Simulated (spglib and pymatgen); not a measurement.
The cell below is in an arbitrary setting: basis, origin, orientation and order of atoms are not standard.

```yaml
crystal:
  lattice:
    - [1.73090, -1.90742, 6.24828]
    - [0.00000, -3.81484, 12.49655]
    - [3.46179, 0.00000, -12.49655]
  atoms:
    - { symbol: Ce, position: [0.92616, 0.12087, 0.46016] }
    - { symbol: Ce, position: [0.34144, 0.41323, 0.75252] }
    - { symbol: Cr, position: [0.63380, 0.76705, 0.10634] }
    - { symbol: N, position: [0.63380, 0.76705, 0.60634] }
    - { symbol: N, position: [0.96478, 0.60156, 0.94085] }
    - { symbol: N, position: [0.30282, 0.93254, 0.27183] }
```

Problem. Reduce this cell to its standard setting and name the space group.

Solution. Orthorhombic, point group mmm, Pearson symbol oI12; the primitive cell holds 6 atoms. Sites, in one of the equivalent choices of origin:

Space group Immm (No. 71); a = 3.462 Å, b = 3.815 Å, c = 12.497 Å, α = β = γ = 90.00°

```json
[
 {"atom": "Ce", "site": "4i", "symmetry": "mm2", "x": "0.0000", "y": "0.0000", "z": "0.3538"},
 {"atom": "Cr", "site": "2a", "symmetry": "mmm", "x": "0.0000", "y": "0.0000", "z": "0.0000"},
 {"atom": "N", "site": "4i", "symmetry": "mm2", "x": "0.0000", "y": "0.0000", "z": "0.1655"},
 {"atom": "N", "site": "2d", "symmetry": "mmm", "x": "0.0000", "y": "0.5000", "z": "0.0000"}
]
```

The structure is the DFT-relaxed one (GGA, GGA+U or r2SCAN) of Materials Project entry mp-9277. By spglib and pymatgen, symprec 0.01 Å.
